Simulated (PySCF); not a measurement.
Gas-phase reaction: 2 SiOCl2 + H → SiCl3 + HO2 + SiCl

Method: PySCF energies plus ideal-gas RRHO corrections (1 bar). † marks an energy on the PBE0/def2-TZVP geometry and frequencies; other levels use their own. Open shells (unrestricted): H (multiplicity 2), SiCl3 (multiplicity 2), HO2 (multiplicity 2), SiCl (multiplicity 2); the rest are closed-shell singlets. Spin-orbit splitting is ignored; it lowers the true energy and changes the entropy of SiCl. B3LYP is the form with VWN-RPA correlation. SiOCl2: computed as isolated molecules; such fragments, hydroxides, amides, oligomers or adducts are transient or little studied in the gas.

| level | ΔH°(298 K), kJ |
|---|---|
| B3LYP/def2-TZVP† | 481 |
| BLYP/def2-TZVP† | ___ |
| PBE0/def2-TZVP | ___ |
| LDA/def2-TZVP† | 526 |
| ωB97M-V/def2-TZVP† | 517 |

Problem. Complete the blanks.

Solution. 
- BLYP/def2-TZVP†, ΔH°(298 K), kJ: 481
- PBE0/def2-TZVP, ΔH°(298 K), kJ: 475
